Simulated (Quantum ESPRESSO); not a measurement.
**Cs₂NaTlBr₆: field gradients at the nuclei**

```xyz
10
Lattice="0.0000 5.7455 5.7455 5.7455 0.0000 5.7455 5.7455 5.7455 0.0000" Properties=species:S:1:pos:R:3 pbc="T T T"
Cs     8.6182     8.6182     8.6182
Cs     2.8727     2.8727     2.8727
Na     5.7455     5.7455     5.7455
Tl     0.0000     0.0000     0.0000
Br     2.7928     5.7455     5.7455
Br     8.6982     5.7455     5.7455
Br     5.7455     2.7928     5.7455
Br     5.7455     8.6982     5.7455
Br     5.7455     5.7455     2.7928
Br     5.7455     5.7455     8.6982
```
The cell comes from the Materials Project (a computed structure). It is Cs2NaTlBr6 in Fm-3m; whether this form has been observed was not checked. Stability against distortions was not tested.

Computed: field gradients by a PBE PAW density (pw.x of a modified build of Quantum ESPRESSO, JTH datasets) with the all-electron reconstruction of Petrilli and co-workers, 30 Ha, k-mesh 4×4×4 through Γ.

```tsv
site	site symmetry	Vzz (a.u.)	η_Q	∣C_Q∣ (MHz)
Cs (atoms 1, 2)	-43m	0	–	0 (¹³³Cs)
Na (atom 3)	m-3m	0	–	0 (²³Na)
Tl (atom 4)	m-3m	0	–	–
Br (atoms 5, 6, 7, 8, 9, 10)	4mm	3.175	0.00	234 (⁷⁹Br)
```

Quadrupole moments taken as inputs (sizes, barn, from the tables of PySCF and pymatgen): ¹³³Cs 0.00343, ²³Na 0.104, ⁷⁹Br 0.313.

Principal values are ordered |Vxx| ≤ |Vyy| ≤ |Vzz|, η = (Vxx − Vyy)/Vzz, and C_Q = eQVzz/h is given by its size. Cores are frozen. Against all-electron runs on small test molecules, this scheme's |Vzz| missed by −5 % on Br.
